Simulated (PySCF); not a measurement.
Gas-phase reaction: 2 BI₃ + 2 Cl → 3 I₂ + 2 BCl

Computed with PySCF (xtb for GFN2) and rigid-rotor harmonic-oscillator thermochemistry at 1 bar. † marks an energy on the PBE0/def2-TZVP geometry and frequencies; other levels use their own. CCSD(T) freezes the core. Open shells (unrestricted): Cl (multiplicity 2, electronic degeneracy 6); the rest are closed-shell singlets. GFN2 has no spin-polarisation term. Spin-orbit splitting is ignored; it lowers the true energy and changes the entropy of Cl. I: scalar-relativistic def2 core potential, no spin-orbit coupling. CCSD(T) isn't extrapolated to the basis-set limit; its ΔH°(298 K) is 339.0 kJ in def2-SVP and 318.6 kJ in def2-TZVPP. The harmonic model lacks anharmonicity and excited electronic states, which grow with temperature; levels with a mode under 35 cm⁻¹ are left out. Soft modes under 120 cm⁻¹ make the harmonic entropy rough for BI₃.

```tsv
level	ΔE electronic, kJ	ΔH°(298 K), kJ	ΔS°(298 K), J/K	ΔG°(2000 K), kJ
BLYP/def2-TZVP†	226	216	171	-91
CCSD(T)/def2-SVP†	349	339	171	32
GFN2-xTB	266	259	166	-34
M06-2X/def2-TZVP†	283	273	171	-34
PBE/def2-TZVP†	291	281	171	-26
LDA/def2-TZVP†	325	315	171	8
ωB97X-V/def2-TZVP†	304	294	171	-13
```
ΔH° is lowest at BLYP/def2-TZVP† and highest at CCSD(T)/def2-SVP†. No reference value is set beside these.
